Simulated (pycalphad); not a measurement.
Effect of Ta content in Ti-Ta

CALPHAD calculation (pycalphad, COST 507 light-alloy database (1999)), 1 atm. The database dates from 1999; later assessments differ in places, in temperatures and in the compounds included. Amounts are mole fractions of atoms.

Q: One of these alloys has its liquidus at 1950 K, its solidus at 1947 K, and holds bcc 1.00 at 1275 K. Which?
(A) Ti-14.13Ta (wt.%)
(B) Ti-18.2Ta (wt.%)
(C) Ti-2.559Ta (wt.%)
(D) Ti-5.059Ta (wt.%)
(E) Ti-3.821Ta (wt.%)

A: C, Ti-2.559Ta (wt.%). The others: Ti-3.821Ta (wt.%), liquidus 1955, solidus 1950; Ti-5.059Ta (wt.%), liquidus 1959, solidus 1952; Ti-14.13Ta (wt.%), liquidus 1994, solidus 1974; Ti-18.2Ta (wt.%), liquidus 2011, solidus 1985
